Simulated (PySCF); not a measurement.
Gas-phase reaction: BHCl₂ + BH + 2 H → 2 BH₂Cl

Energies from PySCF (xtb for GFN2), thermal terms from the rigid-rotor harmonic-oscillator model, ideal gas at 1 bar. † marks an energy on the PBE0/def2-TZVP geometry and frequencies; other levels use their own. CCSD(T) freezes the core. 6-31G* has spherical d functions here. Open shells (unrestricted): H (multiplicity 2); the rest are closed-shell singlets. GFN2 has no spin-polarisation term. B3LYP is the form with VWN-RPA correlation. BH₂Cl: computed as isolated molecules; such fragments, hydroxides, amides, oligomers or adducts are transient or little studied in the gas. CCSD(T) isn't extrapolated to the basis-set limit; its ΔH°(298 K) is -759.1 kJ in def2-SVP and -774.9 kJ in def2-TZVPP. The harmonic model lacks anharmonicity and excited electronic states, which grow with temperature; levels with a mode under 35 cm⁻¹ are left out.

ΔH° and ΔS° at 298 K: B3LYP/6-31G* -821 kJ, -201 J/K; B3LYP/def2-TZVP† -808 kJ, -201 J/K; CCSD(T)/def2-SVP† -759 kJ, -201 J/K; CCSD(T)/def2-TZVPP† -775 kJ, -201 J/K; GFN2-xTB -1008 kJ, -201 J/K.

**Question.** With the heat capacities included, give log10 K (1 bar) at 800, 1400, 1600, 1800, 2000 K from B3LYP/6-31G*, B3LYP/def2-TZVP†, CCSD(T)/def2-SVP†, CCSD(T)/def2-TZVPP†, GFN2-xTB.

**Answer.** 
```
T (K)  B3LYP/6-31G*  B3LYP/def2-TZVP†  CCSD(T)/def2-SVP†  CCSD(T)/def2-TZVPP†  GFN2-xTB
-----  ------------  ----------------  -----------------  -------------------  --------
800            42.5              41.7               38.5                 39.5      54.7
1400           19.0              18.6               16.7                 17.3      26.0
1600           15.1              14.7               13.1                 13.6      21.2
1800           12.0              11.7               10.3                 10.7      17.5
2000            9.6               9.3                8.0                  8.4      14.5
```
